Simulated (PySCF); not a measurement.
Gas-phase reaction: 3 C₂H₆ = 2 C₃H₆ (propylene) + 3 H₂

Method: PySCF energies plus ideal-gas RRHO corrections (1 bar). 'Table' is the NASA 1993 thermochemical table (part measured, part estimated). † marks an energy on the PBE0/def2-TZVP geometry and frequencies; other levels use their own. 6-31G* has spherical d functions here. All species are closed-shell singlets. B3LYP is the form with VWN-RPA correlation.

```
level            ΔH°(298 K), kJ
---------------  --------------
table                     291.0
B3LYP/6-31G*                [?]
BLYP/def2-TZVP†           255.1
PBE/def2-SVP                [?]
PBE/def2-TZVP†            298.1
PBE0/def2-SVP†              [?]
```

Some entries are withheld; supply them.


- B3LYP/6-31G*, ΔH°(298 K), kJ: 320.0
- PBE/def2-SVP, ΔH°(298 K), kJ: 322.1
- PBE0/def2-SVP†, ΔH°(298 K), kJ: 354.8
